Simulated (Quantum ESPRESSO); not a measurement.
Worked example: self-consistent single point of BaTiO₃ (P1, 5 atoms in the cell) in Quantum ESPRESSO.

Level of theory: PBE, PseudoDojo standard norm-conserving (PBE) pseudopotentials (plane waves; Quantum ESPRESSO).

The change in words: atoms moved at random. Reference geometry:
```xyz
5
Lattice="4.0694 0.0000 0.0000 0.0000 4.0694 0.0000 0.0000 0.0000 4.0694" Properties=species:S:1:pos:R:3 pbc="T T T"
Ba     2.0347     2.0347     2.0347
Ti     0.0000     0.0000     0.0000
O      2.0347     0.0000     0.0000
O      0.0000     2.0347     0.0000
O      0.0000     0.0000     2.0347
```

Reference input (self-consistent single point, DFT, PBE, plane waves, PseudoDojo standard norm-conserving (PBE) pseudopotentials): ecutwfc = 85 Ry; occupations = fixed; potentials = {Ba: Ba.upf, Ti: Ti.upf, O: O.upf}; K_POINTS = automatic 4 4 4 0 0 0; nbnd = 24; conv_thr = 1e-10 Ry; mixing_beta = 0.5. This run's input differs from it in these lines:

```diff
@@ -25,7 +25,7 @@
 ATOMIC_POSITIONS {crystal}
-Ba    0.50000000    0.50000000    0.50000000
-Ti    0.00000000    0.00000000    0.00000000
-O     0.50000000    0.00000000    0.00000000
-O     0.00000000    0.50000000    0.00000000
-O     0.00000000    0.00000000    0.50000000
+Ba    0.47466200    0.50193600    0.50238500
+Ti    0.00239000   -0.00643800    0.00819400
+O     0.51066200    0.00474600   -0.00048100
+O     0.00720200    0.50598700   -0.00795300
+O     0.00508400   -0.00623100    0.49785500
 K_POINTS {automatic}
```

Output, abridged:

```
     Self-consistent Calculation

     iteration #  1     ecut=    85.00 Ry     beta= 0.50

---- Real-time Memory Report at c_bands before calling an iterative solver
           145 MiB given to the printing process from OS
           113 MiB allocation reported by mallinfo(arena+hblkhd)
------------------

     total energy              =    -273.73588565 Ry
     estimated scf accuracy    <       2.01319289 Ry

     iteration #  2     ecut=    85.00 Ry     beta= 0.50

---- Real-time Memory Report at c_bands before calling an iterative solver
           159 MiB given to the printing process from OS
   [... lines left out ...]

---- Real-time Memory Report at c_bands before calling an iterative solver
           169 MiB given to the printing process from OS
           139 MiB allocation reported by mallinfo(arena+hblkhd)
------------------

     total energy              =    -274.58874996 Ry
     estimated scf accuracy    <          2.9E-09 Ry

     iteration # 15     ecut=    85.00 Ry     beta= 0.50

---- Real-time Memory Report at c_bands before calling an iterative solver
           169 MiB given to the printing process from OS
           139 MiB allocation reported by mallinfo(arena+hblkhd)
------------------
     End of self-consistent calculation

     highest occupied, lowest unoccupied level (ev):     9.6530   11.4192

!    total energy              =    -274.58874996 Ry
     estimated scf accuracy    <          8.8E-11 Ry

     convergence has been achieved in  15 iterations

     Forces acting on atoms (cartesian axes, Ry/au):

     atom    1 type  1   force =     0.02309540   -0.00364412    0.00113256
     atom    2 type  2   force =    -0.02273019   -0.00990417    0.00697640
     atom    3 type  3   force =    -0.00284293    0.00034125    0.00067894
     atom    4 type  3   force =     0.00047401    0.00531213    0.00601143
     atom    5 type  3   force =     0.00200372    0.00789490   -0.01479932

     Total force =     0.039623     Total SCF correction =     0.000004

          total   stress  (Ry/bohr**3)                   (kbar)     P=      -52.70
  -0.00036916  -0.00001073  -0.00000694          -54.31       -1.58       -1.02
  -0.00001073  -0.00035444  -0.00000627           -1.58      -52.14       -0.92
  -0.00000694  -0.00000627  -0.00035123           -1.02       -0.92      -51.67

   JOB DONE.
```

The run converged in 15 iterations. Against the reference run the free energy rises by 5.7 meV/atom, the pressure goes from -5.91 to -5.27 GPa, the largest force goes from 0.000 to 0.662 eV/Å and the gap on the mesh goes from 1.701 to 1.766 eV.

The starting cell comes from a database of computed structures (which also holds hypothetical and non-ambient phases and stackings), without a prior relaxation at this level. Its lattice was rescaled by a random factor within 2.5 % of one. For this run, on top of that: atoms moved at random. With a pressure of about -5 GPa the cell is away from its equilibrium volume at this level.

Cost on one core of a shared machine: roughly 70 s.
